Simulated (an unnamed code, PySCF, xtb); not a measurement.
Two conformers of C2H6O2 (SMILES OCCO), B3LYP-D3(BJ)/def2-TZVP minima.
Conformer 1 (charge 0, multiplicity 1):
```csv
atom,x (Å),y (Å),z (Å)
O,1.6590,-0.4924,0.1317
C,0.7368,0.5840,0.1295
C,-0.6245,0.1534,-0.3699
O,-1.0979,-0.8471,0.5351
H,1.2323,-1.2199,0.6012
H,0.6318,1.0129,1.1345
H,1.1449,1.3529,-0.5282
H,-0.5311,-0.2541,-1.3823
H,-1.3040,1.0142,-0.3940
H,-1.8474,-1.3039,0.1424
```
Conformer 2 (charge 0, multiplicity 1):
```json
[
 {"atom": "O", "x (Å)": "1.4772", "y (Å)": "-0.1453", "z (Å)": "-0.7875"},
 {"atom": "C", "x (Å)": "0.5257", "y (Å)": "-0.6163", "z (Å)": "0.1527"},
 {"atom": "C", "x (Å)": "-0.6046", "y (Å)": "0.3592", "z (Å)": "0.4290"},
 {"atom": "O", "x (Å)": "-1.2679", "y (Å)": "0.8189", "z (Å)": "-0.7371"},
 {"atom": "H", "x (Å)": "1.6598", "y (Å)": "0.7838", "z (Å)": "-0.6082"},
 {"atom": "H", "x (Å)": "0.1261", "y (Å)": "-1.5427", "z (Å)": "-0.2707"},
 {"atom": "H", "x (Å)": "1.0005", "y (Å)": "-0.8743", "z (Å)": "1.1096"},
 {"atom": "H", "x (Å)": "-0.2141", "y (Å)": "1.2562", "z (Å)": "0.9190"},
 {"atom": "H", "x (Å)": "-1.3061", "y (Å)": "-0.1148", "z (Å)": "1.1297"},
 {"atom": "H", "x (Å)": "-1.3965", "y (Å)": "0.0754", "z (Å)": "-1.3366"}
]
```

No zero-point or thermal terms.

Rows in STO-3G carry no dispersion term and start afresh at each structure.

Programs: unnamed code (Gaussian orbitals); PySCF for STO-3G rows; xtb for the GFN methods. Each number belongs to the level named beside it.

Problem. One of these levels gives 88.5 meV for the electronic energy of conformer 2 less that of conformer 1. Which one is it?
(A) B97M-V/def2-TZVPP
(B) HF/STO-3G
(C) GFN-FF

Solution. B, HF/STO-3G. The others give 26.6 (GFN-FF), 118.2 (B97M-V/def2-TZVPP)

The unnamed code is a first-principles code.
